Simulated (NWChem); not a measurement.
Two isomers of C2H6O2Si, each optimised at PBE-D3(BJ)/def2-SVP with NWChem. Flexible species stand in one conformer each, which need not be the lowest. 

A: C=C[SiH](O)O
B: CO[SiH2]C=O

### Question
Which is lower in energy, by how much, and how do their other properties compare?

### Answer
A is lower by 43.3 kcal/mol in electronic energy; with zero-point energies, B − A = 41.5 kcal/mol.
|  | A | B |
|---|---|---|
| highest occupied level (eV) | -6.81 | -5.35 |
| orbital gap (eV) | 5.34 | 2.70 |
| dipole (D) | 0.83 | 1.30 |
| highest harmonic frequency (cm⁻¹) | 3761 | 3058 |
| zero-point energy (kcal/mol) | 48.7 | 47.0 |
